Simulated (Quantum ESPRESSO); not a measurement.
```
KCHO3
1.0
    3.65240     0.00000     0.00000
    0.00000     5.60651     0.00000
   -3.56191     0.00000    14.57274
K H C O
4 4 4 12
Cartesian
 -1.30348   2.66152   9.70340
  1.39397   2.94499   4.86933
 -0.38699   5.46478  12.15570
  0.47748   0.14173   2.41703
  0.15628   4.53365   7.49767
 -0.06579   1.07286   7.07506
 -1.84674   1.73039  14.36143
  1.93723   3.87612   0.21130
  0.90944   5.51826   9.02154
 -0.81895   0.08825   5.55119
 -2.59990   2.71501  12.83756
  2.69039   2.89150   1.73518
 -2.11980   5.42452  10.10823
  2.21029   0.18199   4.46450
  0.42933   2.62127  11.75087
 -0.33884   2.98524   2.82186
  0.56124   1.00401   8.46603
 -0.47075   4.60250   6.10671
 -2.25170   3.80727  13.39307
  2.34219   1.79924   1.17966
  0.58732   4.35570   8.40687
 -0.49683   1.25081   6.16587
 -2.27778   1.55244  13.45224
  2.36827   4.05407   1.12050
```
Geometry: a computed entry of the Materials Project; it was not checked against measured cells. It is KHCO3 in P2₁/c; whether this form has been observed was not checked. Stability against distortions was not tested. Forces on the atoms reach 0.27 eV/Å at this level.

A lattice sum over point charges, one formal value an element (K +1, H +1, C +4, O -2), with no Sternheimer factor, costs far less than a self-consistent run. Taken along the main axis of each site's self-consistent tensor, it gives:

```tsv
site	V along that axis, point charges (a.u.)
K (atoms 1, 2, 3, 4)	0.002
H (atoms 5, 6, 7, 8)	-0.609
O1 (atoms 13, 14, 15, 16)	-0.294
O3 (atoms 21, 22, 23, 24)	0.355
```

Problem. How do the values of the PAW reconstruction of the field gradient on a scalar-relativistic PBE ground state (a modified build of Quantum ESPRESSO, JTH datasets) compare?

Solution. 
```csv
site,"Vzz, PAW (a.u.)",PAW over point charges
K,0.099,–
H,0.213,-0.3
O1,-1.287,4.4
O3,1.329,3.7
```
Along that axis the sign differs on H.  Cores are frozen. Against all-electron runs on small test molecules, this scheme's |Vzz| missed by +10 % on K, −3 to +1 % on H, +9 % on C, −2 to +6 % on O.
